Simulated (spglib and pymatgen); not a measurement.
Simulated powder pattern, Co Kα, λ = 1.79026 Å (kinematic, ideal powder, no thermal factors, no anomalous dispersion; the 14 strongest lines at most, above 1 %, up to 2θ = 90°):

```
2θ (°)  I/Imax (%)
------  ----------
26.42          100
30.60           51
43.83           36
51.91           41
54.40           12
63.71          5.2
70.22           15
72.33           14
80.55           10
86.57           11
```

Question: Pick the candidate that matches the pattern.
A. K, Fm-3m (No. 225), a = b = c = 6.7838 Å, α = β = γ = 90.00°
B. K, Im-3m (No. 229), a = b = c = 5.3951 Å, α = β = γ = 90.00°
C. K, Cmce (No. 64), a = 12.5695 Å, b = 9.9738 Å, c = 9.7671 Å, α = β = γ = 90.00°

Answer: A, K, Fm-3m (No. 225), a = b = c = 6.7838 Å, α = β = γ = 90.00°

Other candidates: K, DFT-relaxed, Materials Project mp-58; K, DFT-relaxed, Materials Project mp-1184804.

The structure is the DFT-relaxed one (GGA, GGA+U or r2SCAN) of Materials Project entry mp-10157. Worked out with spglib and pymatgen to 0.01 Å.
